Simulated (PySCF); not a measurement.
Gas-phase reaction: SiCl + 2 O + SiCl3 ⇌ 2 SiOCl2

Method: PySCF energies (xtb for GFN2) plus ideal-gas RRHO corrections (1 bar). † marks an energy on the PBE0/def2-TZVP geometry and frequencies; other levels use their own. CCSD(T) freezes the core. Open shells (unrestricted): SiCl (multiplicity 2, electronic degeneracy 4), O (multiplicity 3, electronic degeneracy 9), SiCl3 (multiplicity 2); the rest are closed-shell singlets. GFN2 has no spin-polarisation term. Spin-orbit splitting is ignored; it lowers the true energy and changes the entropy of SiCl, O. SiOCl2: computed as isolated molecules; such fragments, hydroxides, amides, oligomers or adducts are transient or little studied in the gas. CCSD(T) isn't extrapolated to the basis-set limit; its ΔH°(298 K) is -1072.3 kJ in def2-SVP and -1189.0 kJ in def2-TZVPP. The harmonic model lacks anharmonicity and excited electronic states, which grow with temperature; levels with a mode under 35 cm⁻¹ are left out.

ΔH° and ΔS° at 298 K: CCSD(T)/def2-TZVPP† -1189 kJ, -279 J/K; GFN2-xTB -2192 kJ, -280 J/K; HF/def2-TZVP† -670 kJ, -279 J/K; PBE0/def2-QZVP† -1183 kJ, -279 J/K; PBE0/def2-TZVP -1178 kJ, -279 J/K.

Q: With the heat capacities included, give log10 K (1 bar) at 500, 600, 1200, 1800, 2500 K from CCSD(T)/def2-TZVPP†, GFN2-xTB, HF/def2-TZVP†, PBE0/def2-QZVP†, PBE0/def2-TZVP.

A: 
```tsv
T (K)	CCSD(T)/def2-TZVPP†	GFN2-xTB	HF/def2-TZVP†	PBE0/def2-QZVP†	PBE0/def2-TZVP
500	109.6	214.3	55.3	109.0	108.4
600	88.8	176.0	43.6	88.3	87.8
1200	36.9	80.4	14.3	36.6	36.4
1800	19.6	48.6	4.5	19.4	19.2
2500	9.9	30.7	-1.0	9.8	9.7
```
